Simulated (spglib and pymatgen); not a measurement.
Space group P4₁2₁2 (No. 92); a = 6.2180 Å, b = 6.2180 Å, c = 9.3521 Å, α = 90.00°, β = 90.00°, γ = 90.00°

```tsv
atom	site	symmetry	x	y	z
Sm	4a	..2	0.2708	0.2708	0.0000
Mg	8b	1	0.0320	0.2604	0.3502
H	8b	1	0.0403	0.0234	0.1270
H	8b	1	0.0794	0.4329	0.1780
H	8b	1	0.3126	0.1543	0.2521
H	4a	..2	0.2484	0.2484	0.5000
```

Do the factor-group analysis of the Γ-point phonons.

Point group 422, 40 atoms in the primitive cell, 120 modes. Γ = 14A1 + 16A2 + 16B1 + 14B2 + 30E. Acoustic: A2 + E. IR active: 15A2 + 29E. Raman active: 14A1 + 16B1 + 14B2 + 29E. Silent: none. (Labels as in phonopy's character tables, standard setting.)

Can this crystal be polar, piezoelectric or chiral, and how many independent tensor components has it?


| Item | Value |
|---|---|
| Point group | 422 |
| Centre of inversion | no |
| Chiral (Sohncke) group | yes |
| Spontaneous polarisation | forbidden |
| Dielectric tensor | 2 independent; non-zero ε11, ε22, ε33 |
| Piezoelectric tensor | 1 independent; non-zero d14, d25 |
| Elastic tensor | 6 independent; non-zero C11, C12, C13, C22, C23, C33, C44, C55, C66 |

(Cartesian frame: a along x, b in the xy plane; Voigt indices.)

Coordinates from mp-1179401 of the Materials Project (computed, not measured). Worked out with spglib and pymatgen to 0.01 Å.
